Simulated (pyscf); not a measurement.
Routes from `[SiH3][GeH3]` + `[OH2]`

Candidate steps break at most two bonds and form at most two. Each was searched with GFN2-xTB (tblite) first. Structures and frequencies: ωB97X-D3(BJ)/def2-SVP in PySCF. Energies: ωB97M-D3(BJ)/def2-TZVP, kJ/mol, from the separated reactants, singlet surface; ΔG‡ with ideal gas, 1 atm, RRHO with modes under 100 cm⁻¹ raised to 100, one conformer, R ln 2 for chiral ones without a mode under 150 cm⁻¹.

```csv
products,type,ΔE‡,ΔE,ΔG‡ 298 K,ΔG‡ 900 K,ν‡ (cm⁻¹)
HO–SiH₃ + GeH₄,four-centre exchange,147.8,-74.5,184.2,267.8,493i
SiH₄ + HO–GeH₃,four-centre exchange,202.6,-8.6,236.8,319.8,493i
```

Plain bond fissions and candidates not yet searched are not listed, and one of them may be faster. Each barrier is that of the saddle found; lower ones may exist. Elements up to Kr have no core potential and no relativistic terms here.
